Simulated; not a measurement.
Molecule: SiF, net charge 0, doublet state. 
Coordinates optimised at B3LYP-D3(BJ)/def2-TZVP:
```
Si
F 1 1.6188
```
Charge 0, spin multiplicity 2.

Wanted: vertical ionisation energy (to the singlet state of charge +1; each state is the SCF solution reached for its spin), in eV. Valence correlation only, unless marked. Open shells are spin-unrestricted. No spin-orbit coupling. No relativistic terms. CBS marks a two-point X^-3 extrapolation of the correlation energy; Hartree-Fock from the larger set.

```csv
level,program,vertical ionisation energy (eV)
SVWN5/def2-TZVPD,unnamed code,7.54
r2SCAN/def2-TZVPD,unnamed code,7.67
B3LYP/def2-TZVPD,unnamed code,7.58
PBE0/def2-TZVPD,unnamed code,?
BHLYP/def2-TZVPD,unnamed code,7.55
CAM-B3LYP/def2-TZVPD,unnamed code,?
wB97X-V/def2-TZVPD,unnamed code,7.50
CCSD/aug-cc-pV(D+d)Z,unnamed code,?
CCSD/def2-SVPD,unnamed code,?
CCSD/aug-cc-pV(T+d)Z,unnamed code,7.45
CCSD/def2-TZVPPD,unnamed code,7.44
CCSD/aug-cc-pV(Q+d)Z,unnamed code,7.48
CCSD/def2-QZVPPD,unnamed code,7.47
"CCSD(T)/CBS(aug-cc-pV(T+d)Z,aug-cc-pV(Q+d)Z)",unnamed code,7.50
```

Problem. Fill in the missing entries.

Solution. 
- PBE0/def2-TZVPD, vertical ionisation energy (eV): 7.64
- CAM-B3LYP/def2-TZVPD, vertical ionisation energy (eV): 7.61
- CCSD/aug-cc-pV(D+d)Z, vertical ionisation energy (eV): 7.35
- CCSD/def2-SVPD, vertical ionisation energy (eV): 7.34
